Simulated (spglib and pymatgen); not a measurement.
An unreduced description of a crystal follows.

```xyz
20
Lattice="-13.2820 -7.0948 1.2173 -5.3675 1.0767 1.7141 -0.2555 4.4060 -3.5680" Properties=species:S:1:pos:R:3 pbc="T T T"
O    -13.9555    -5.7106     1.3998
O     -4.8798     0.1605     0.9164
O     -7.3990     0.4404    -0.6809
O     -7.0603    -1.8903     1.1099
O     -9.8023    -1.4934     1.4451
O    -10.1410     0.8373    -0.3456
O    -16.5279    -2.4373     0.5818
O    -16.6009    -4.6879     2.5009
O     -2.9995     1.8420    -1.6554
O    -13.8825    -3.4600    -0.5194
O     -8.8343    -3.9718     0.7056
O    -12.3216    -1.2135    -0.1521
Sr    -2.5111    -0.4533     0.1528
Sr    -9.3227    -1.6764    -1.1026
Sr    -5.3589     2.2956    -0.7622
Sr   -11.8425    -3.3487     1.5264
W     -8.7284     1.6765    -1.4019
W    -12.6857    -2.4093    -1.6503
Zn    -5.9169    -1.0649    -0.4749
Zn   -15.2417    -4.0739     0.9908
```

Problem. Determine the space group and list the independent atoms.

Solution. Monoclinic, point group 2/m, Pearson symbol mP20; the primitive cell holds 20 atoms. Sites, in one of the equivalent choices of origin:

Space group P2₁/c (No. 14); a = 5.7365 Å, b = 5.6753 Å, c = 9.8717 Å, α = γ = 90.00°, β = 125.43°

```csv
atom,site,symmetry,x,y,z
Sr,4e,1,0.2534,0.0129,0.2500
Zn,2c,-1,0.0000,0.0000,0.5000
W,2b,-1,0.5000,0.5000,0.5000
O,4e,1,0.3099,0.2595,0.0297
O,4e,1,0.2719,0.7794,0.0300
O,4e,1,0.2038,0.4947,0.2610
```

Structure: Materials Project mp-1105272, relaxed with DFT. Worked out with spglib and pymatgen to 0.01 Å.
